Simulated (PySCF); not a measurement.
Sn(H)2(Cl)(OEt) (C₂H₇ClOSn), SMILES C(C)[O][SnH2][Cl].

The structure is a stationary point at B3LYP-D3(BJ)/def2-SVP. The def2 effective core potentials stand for the cores of Sn; spin–orbit coupling is left out. The values are those of a single conformer.

Vertical ionisation energy (IE) and electron affinity (EA) in eV. Rows of orbital energies are one-electron estimates. Where ΔSCF, EOM or ADC give a negative EA the extra electron is unbound and the value depends on the basis.

| level | IE | EA |
|---|---|---|
| −ε(HOMO), −ε(LUMO), r2SCAN/def2-TZVP (PySCF) | 6.62 | 1.75 |
| −ε(HOMO), −ε(LUMO), PBE/def2-TZVP (PySCF) | 6.30 | 2.01 |
